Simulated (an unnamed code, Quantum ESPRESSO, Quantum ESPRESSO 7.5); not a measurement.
# C2 chain between two Mg chains: ballistic transmission

Aim: the zero-bias transmission with pwcond for this junction: C2 chain between two Mg chains.

Calculated with Quantum ESPRESSO 7.5; plane-wave DFT, PBE, GBRV ultrasoft pseudopotentials (cross-check by the unnamed code with PAW datasets).

### 1. Starting point

The cell holds 12 atoms: 10 Mg and 2 C. Its edges and angles: a = 7.500 Å, b = 7.500 Å, c = 32.287 Å, α = 90.0°, β = 90.0°, γ = 90.0°. Regions: left lead, 5 atoms (5 Mg); channel, 2 atoms (2 C); right lead, 5 atoms (5 Mg). Vacuum lies along a and b. The structure is stacked along c, and the current runs across the ab planes.

### 2. SCF with pw.x

One periodic cell holds a stretch of lead, the junction and more lead; the atoms stay as built.

File scf.in:

```
&control
  prefix = 'scf'
  outdir = './out'
  pseudo_dir = './pseudo'
  calculation = 'scf'
  tprnfor = .true.
/
&system
  ibrav = 0
  nat = 12
  ntyp = 2
  ecutwfc = 34
  ecutrho = 170
  occupations = 'smearing'
  smearing = 'mv'
  degauss = 0.01
/
&electrons
  conv_thr = 1e-07
  mixing_beta = 0.25
  electron_maxstep = 120
  mixing_mode = 'local-TF'
/
ATOMIC_SPECIES
  Mg  24.3050  mg_pbe_v1.4.uspp.F.UPF
  C   12.0110  c_pbe_v1.2.uspp.F.UPF
CELL_PARAMETERS angstrom
  7.50000000000000 0.00000000000000 0.00000000000000
  0.00000000000000 7.50000000000000 0.00000000000000
  0.00000000000000 0.00000000000000 32.28680000000000
ATOMIC_POSITIONS crystal
  Mg  0.500000000000 0.500000000000 0.000000000000
  Mg  0.500000000000 0.500000000000 0.092917229332
  Mg  0.500000000000 0.500000000000 0.185834458664
  Mg  0.500000000000 0.500000000000 0.278751687996
  Mg  0.500000000000 0.500000000000 0.371668917328
  C   0.500000000000 0.500000000000 0.434493353321
  C   0.500000000000 0.500000000000 0.472589417347
  Mg  0.500000000000 0.500000000000 0.535413853339
  Mg  0.500000000000 0.500000000000 0.628331082672
  Mg  0.500000000000 0.500000000000 0.721248312004
  Mg  0.500000000000 0.500000000000 0.814165541336
  Mg  0.500000000000 0.500000000000 0.907082770668
K_POINTS automatic
  1 1 3 0 0 0
```

On the command line:

```
> OMP_NUM_THREADS=1 mpirun -n 2 pw.x -nk 1 -in scf.in > scf.out
```

Output:

```text
Program PWSCF v.7.5 starts
[citation notice left out]

     Parallel version (MPI & OpenMP), running on       2 processor cores
     Number of MPI processes:                 2
     Threads/MPI process:                     1

     MPI processes distributed on     1 nodes
[...]
Current dimensions of program PWSCF are:
     Max number of different atomic species (ntypx) = 10
     Max number of k-points (npk) =  40000
     Max angular momentum in pseudopotentials (lmaxx) =  4
     Message from routine setup:
     using ibrav=0 with symmetry is DISCOURAGED, use correct ibrav instead

     R & G space division:  proc/nbgrp/npool/nimage =       2
     Subspace diagonalization in iterative solution of the eigenvalue problem:
     a serial algorithm will be used

     Parallelization info
     --------------------
     sticks:   dense  smooth     PW     G-vecs:    dense   smooth      PW
     Min        1354    1088    276               229408   164132   20890
     Max        1355    1089    277               229433   164143   20903
     Sum        2709    2177    553               458841   328275   41793

     Using Slab Decomposition

     bravais-lattice index     =            0
     lattice parameter (alat)  =      14.1729  a.u.
     unit-cell volume          =   12255.8696 (a.u.)^3
     number of atoms/cell      =           12
     number of atomic types    =            2
     number of electrons       =       108.00
     number of Kohn-Sham states=           65
     kinetic-energy cutoff     =      34.0000  Ry
     charge density cutoff     =     170.0000  Ry
     scf convergence threshold =      1.0E-07
     mixing beta               =       0.2500
     number of iterations used =            8  local-TF  mixing
     Exchange-correlation= SLA  PW   PBE  PBE
                           (   1   4   3   4   0   0   0)

     celldm(1)=  14.172946  celldm(2)=   0.000000  celldm(3)=   0.000000
     celldm(4)=   0.000000  celldm(5)=   0.000000  celldm(6)=   0.000000

     crystal axes: (cart. coord. in units of alat)
               a(1) = (   1.000000   0.000000   0.000000 )
               a(2) = (   0.000000   1.000000   0.000000 )
               a(3) = (   0.000000   0.000000   4.304907 )

     reciprocal axes: (cart. coord. in units 2 pi/alat)
               b(1) = (  1.000000  0.000000  0.000000 )
               b(2) = (  0.000000  1.000000  0.000000 )
               b(3) = (  0.000000  0.000000  0.232293 )

     PseudoPot. # 1 for Mg read from file:
     ./pseudo/mg_pbe_v1.4.uspp.F.UPF
     Pseudo is Ultrasoft, Zval = 10.0
     Generated by new atomic code, or converted to UPF format
     Using radial grid of  821 points,  7 beta functions with:
                l(1) =   0
                l(2) =   0
                l(3) =   0
                l(4) =   1
                l(5) =   1
                l(6) =   2
                l(7) =   2
     Q(r) pseudized with  8 coefficients,  rinner =    1.200   1.200   1.200
                                                       1.200   1.200

     PseudoPot. # 2 for C  read from file:
     ./pseudo/c_pbe_v1.2.uspp.F.UPF
     Pseudo is Ultrasoft + core correction, Zval =  4.0
     Generated by new atomic code, or converted to UPF format
     Using radial grid of  721 points,  4 beta functions with:
                l(1) =   0
                l(2) =   0
                l(3) =   1
                l(4) =   1
     Q(r) pseudized with  8 coefficients,  rinner =    1.100   1.100   1.100

     atomic species   valence    mass     pseudopotential
     Mg               10.00    24.30500     Mg( 1.00)
     C                 4.00    12.01100     C ( 1.00)

      8 Sym. Ops. (no inversion) found

   Cartesian axes

     site n.     atom                  positions (alat units)
         1        Mg     tau(   1) = (   0.5000000   0.5000000   0.0000000  )
         2        Mg     tau(   2) = (   0.5000000   0.5000000   0.4000000  )
         3        Mg     tau(   3) = (   0.5000000   0.5000000   0.8000000  )
         4        Mg     tau(   4) = (   0.5000000   0.5000000   1.2000000  )
         5        Mg     tau(   5) = (   0.5000000   0.5000000   1.6000000  )
         6        C      tau(   6) = (   0.5000000   0.5000000   1.8704533  )
         7        C      tau(   7) = (   0.5000000   0.5000000   2.0344533  )
         8        Mg     tau(   8) = (   0.5000000   0.5000000   2.3049067  )
         9        Mg     tau(   9) = (   0.5000000   0.5000000   2.7049067  )
        10        Mg     tau(  10) = (   0.5000000   0.5000000   3.1049067  )
        11        Mg     tau(  11) = (   0.5000000   0.5000000   3.5049067  )
        12        Mg     tau(  12) = (   0.5000000   0.5000000   3.9049067  )

     number of k points=     2  Marzari-Vanderbilt smearing, width (Ry)=  0.0100
                       cart. coord. in units 2pi/alat
        k(    1) = (   0.0000000   0.0000000   0.0000000), wk =   0.6666667
        k(    2) = (   0.0000000   0.0000000   0.0774310), wk =   1.3333333

     Dense  grid:   458841 G-vectors     FFT dimensions: (  60,  60, 256)

     Smooth grid:   328275 G-vectors     FFT dimensions: (  54,  54, 240)

     Estimated max dynamical RAM per process >       1.05 GB

     Estimated total dynamical RAM >       2.11 GB

     Initial potential from superposition of free atoms

     starting charge     104.9976, renormalised to     108.0000

     negative rho (up, down):  1.934E-06 0.000E+00
     Starting wfcs are   58 randomized atomic wfcs +    7 random wfcs

     total cpu time spent up to now is        3.9 secs

     per-process dynamical memory:   217.7 Mb

     Self-consistent Calculation

     iteration #  1     ecut=    34.00 Ry     beta= 0.25
     Davidson diagonalization with overlap
     ethr =  1.00E-02,  avg # of iterations = 12.5

     negative rho (up, down):  1.659E-03 0.000E+00

     total cpu time spent up to now is       17.4 secs

     total energy              =   -1275.87396583 Ry
     estimated scf accuracy    <       2.48459726 Ry

     iteration #  2     ecut=    34.00 Ry     beta= 0.25
[...]
negative rho (up, down):  2.075E-02 0.000E+00

[...]
total energy              =   -1274.98950040 Ry
     estimated scf accuracy    <       1.71343316 Ry

     iteration #  3     ecut=    34.00 Ry     beta= 0.25
[...]
negative rho (up, down):  2.040E-02 0.000E+00

[...]
total energy              =   -1275.23383822 Ry
     estimated scf accuracy    <       0.17395448 Ry

     iteration #  4     ecut=    34.00 Ry     beta= 0.25
[...]
iteration #  7     ecut=    34.00 Ry     beta= 0.25
[...]
Minimization algorithm failed to find Fermi energy: reverting to bisection
     Possible cause: smearing is larger than the electronic band-gap.

     negative rho (up, down):  4.462E-03 0.000E+00

[...]
total energy              =   -1275.19354005 Ry
     estimated scf accuracy    <       0.00765185 Ry

     iteration #  8     ecut=    34.00 Ry     beta= 0.25
[...]
Minimization algorithm failed to find Fermi energy: reverting to bisection
     Possible cause: smearing is larger than the electronic band-gap.

     negative rho (up, down):  2.185E-03 0.000E+00

[...]
total energy              =   -1275.19374270 Ry
     estimated scf accuracy    <       0.00364147 Ry

     iteration #  9     ecut=    34.00 Ry     beta= 0.25
[...]
negative rho (up, down):  7.011E-04 0.000E+00

[...]
total energy              =   -1275.19608268 Ry
     estimated scf accuracy    <       0.00248767 Ry

     iteration # 10     ecut=    34.00 Ry     beta= 0.25
[...]
negative rho (up, down):  1.976E-04 0.000E+00

[...]
total energy              =   -1275.19594494 Ry
     estimated scf accuracy    <       0.00194264 Ry

     iteration # 11     ecut=    34.00 Ry     beta= 0.25
[...]
negative rho (up, down):  4.103E-06 0.000E+00

[...]
total energy              =   -1275.19570873 Ry
     estimated scf accuracy    <       0.00153485 Ry

     iteration # 12     ecut=    34.00 Ry     beta= 0.25
[...]
negative rho (up, down):  3.428E-05 0.000E+00

[...]
total energy              =   -1275.19539827 Ry
     estimated scf accuracy    <       0.00067555 Ry

     iteration # 13     ecut=    34.00 Ry     beta= 0.25
[...]
negative rho (up, down):  1.073E-05 0.000E+00

[...]
total energy              =   -1275.19533366 Ry
     estimated scf accuracy    <       0.00019985 Ry

     iteration # 14     ecut=    34.00 Ry     beta= 0.25
[...]
negative rho (up, down):  3.070E-05 0.000E+00

[...]
total energy              =   -1275.19530919 Ry
     estimated scf accuracy    <       0.00014090 Ry

[...]
iteration # 17     ecut=    34.00 Ry     beta= 0.25
[...]
negative rho (up, down):  5.980E-05 0.000E+00

[...]
total energy              =   -1275.19533654 Ry
     estimated scf accuracy    <       0.00004124 Ry

     iteration # 18     ecut=    34.00 Ry     beta= 0.25
[...]
negative rho (up, down):  4.022E-05 0.000E+00

[...]
total energy              =   -1275.19532268 Ry
     estimated scf accuracy    <       0.00002346 Ry

     iteration # 19     ecut=    34.00 Ry     beta= 0.25
[...]
negative rho (up, down):  3.462E-05 0.000E+00

[...]
total energy              =   -1275.19530124 Ry
     estimated scf accuracy    <       0.00001731 Ry

     iteration # 20     ecut=    34.00 Ry     beta= 0.25
[...]
negative rho (up, down):  3.095E-05 0.000E+00

[...]
total energy              =   -1275.19531060 Ry
     estimated scf accuracy    <       0.00000132 Ry

     iteration # 21     ecut=    34.00 Ry     beta= 0.25
[...]
negative rho (up, down):  1.620E-05 0.000E+00

[...]
total energy              =   -1275.19531637 Ry
     estimated scf accuracy    <       0.00000035 Ry

     iteration # 22     ecut=    34.00 Ry     beta= 0.25
[...]
negative rho (up, down):  1.289E-05 0.000E+00

[...]
total energy              =   -1275.19531644 Ry
     estimated scf accuracy    <       0.00000023 Ry

     iteration # 23     ecut=    34.00 Ry     beta= 0.25
[...]
negative rho (up, down):  1.129E-05 0.000E+00

[...]
total energy              =   -1275.19531715 Ry
     estimated scf accuracy    <       0.00000016 Ry

     iteration # 24     ecut=    34.00 Ry     beta= 0.25
[...]
negative rho (up, down):  7.263E-06 0.000E+00

[...]
End of self-consistent calculation

          k = 0.0000 0.0000 0.0000 ( 41049 PWs)   bands (ev):

   -78.5350 -78.5341 -78.5331 -78.5329 -78.5275 -78.5274 -78.5224 -78.5223
   -77.8873 -77.8871 -45.3456 -45.3456 -45.3445 -45.3445 -45.3436 -45.3436
   -45.3433 -45.3433 -45.3386 -45.3386 -45.3385 -45.3385 -45.3346 -45.3346
   -45.3345 -45.3345 -45.2299 -45.2239 -45.2169 -45.2104 -45.2052 -45.2019
   -45.1925 -45.1922 -44.7224 -44.7224 -44.7222 -44.7222 -44.5292 -44.5286
   -14.4750  -7.0173  -5.1813  -5.0852  -4.9756  -4.6525  -4.3949  -3.8990
    -3.6650  -3.6650  -3.5074  -2.8671  -2.3625  -1.7215  -1.0495  -1.0495
    -0.8917  -0.8917  -0.6517  -0.6517  -0.4818  -0.3851  -0.3851   0.0228
     0.0228

          k = 0.0000 0.0000 0.0774 ( 41045 PWs)   bands (ev):

   -78.5350 -78.5341 -78.5331 -78.5329 -78.5274 -78.5274 -78.5224 -78.5223
   -77.8873 -77.8871 -45.3455 -45.3455 -45.3445 -45.3445 -45.3436 -45.3436
   -45.3433 -45.3433 -45.3386 -45.3386 -45.3385 -45.3385 -45.3346 -45.3346
   -45.3345 -45.3345 -45.2301 -45.2239 -45.2168 -45.2105 -45.2052 -45.2019
   -45.1924 -45.1923 -44.7224 -44.7224 -44.7222 -44.7222 -44.5291 -44.5287
   -14.4750  -7.0173  -5.1661  -5.1230  -4.9298  -4.7063  -4.3336  -3.9654
    -3.6650  -3.6650  -3.4380  -2.9365  -2.2969  -1.7629  -1.0502  -1.0502
    -0.8882  -0.8882  -0.6631  -0.6631  -0.4405  -0.3584  -0.3584  -0.0342
    -0.0342

     the Fermi energy is    -1.3190 ev

     WARNING: integrated charge=   108.00323997, expected=   108.00000000

!    total energy              =   -1275.19531757 Ry
     estimated scf accuracy    <       0.00000010 Ry
     smearing contrib. (-TS)   =       0.00002568 Ry
     internal energy E=F+TS    =   -1275.19534325 Ry

     The total energy is F=E-TS. E is the sum of the following terms:
     one-electron contribution =   -1764.65569762 Ry
     hartree contribution      =     833.37452192 Ry
     xc contribution           =    -174.49632235 Ry
     ewald contribution        =    -169.41784520 Ry

     convergence has been achieved in  24 iterations

     negative rho (up, down):  7.263E-06 0.000E+00

     Forces acting on atoms (cartesian axes, Ry/au):

     atom    1 type  1   force =     0.00000000    0.00000000    0.00012359
     atom    2 type  1   force =     0.00000000    0.00000000    0.00066554
     atom    3 type  1   force =     0.00000000    0.00000000    0.00217011
     atom    4 type  1   force =     0.00000000    0.00000000    0.00727713
     atom    5 type  1   force =     0.00000000    0.00000000   -0.01000419
     atom    6 type  2   force =     0.00000000    0.00000000   -0.04914243
     atom    7 type  2   force =     0.00000000    0.00000000    0.04905546
     atom    8 type  1   force =     0.00000000    0.00000000    0.01021621
     atom    9 type  1   force =     0.00000000    0.00000000   -0.00729946
     atom   10 type  1   force =     0.00000000    0.00000000   -0.00218325
     atom   11 type  1   force =     0.00000000    0.00000000   -0.00069229
     atom   12 type  1   force =     0.00000000    0.00000000   -0.00018642

     Total force =     0.071712     Total SCF correction =     0.000457

[...]
=------------------------------------------------------------------------------=
   JOB DONE.
=------------------------------------------------------------------------------=
```

Run time: 4.3 min. Hardware: 2 MPI ranks of Arm Neoverse V1, shared host; peak memory 2.1 GiB.

This step gave:

| Property | Result |
| --- | --- |
| free energy | -17349.9162 eV |
| Fermi energy | -1.319 eV |

The program's own clock; routines nest. Time by routine:

```csv
routine,wall time (s),calls
PWSCF,255.2,1
electrons,248.3,1
c_bands,143.7,24
cegterg,139.9,48
h_psi,95.82,267
fftw,78.78,17552
vloc_psi,68.8,267
sum_band,47.3,24
mix_rho,28.39,24
newd,25.35,25
calbec,19.45,323
ffts,17.89,2878
h_psi:calbec,13.16,267
add_vuspsi,12.98,267
```

The run needed 24 iterations to bring the estimated error under 1e-07 Ry; the largest force on any atom, held or free, is 1.26 eV/Å.

(Continued in part 2 of 4.)

[Logs are printed without paths, hosts, clocks, repeated set-up lines and the standing remarks that a program may print on its own settings, such as how far it seeks lower states.]

[Hosts, paths, dates, database ids (printed as entryN), source tags and the programs' standing remarks are cut or masked in the printed files.]

[Maps of the electrostatic potential energy from the unnamed code leave out the sawtooth potential of an applied field or a dipole correction, so their vacuum need not be flat; planar profiles and work functions include it.]
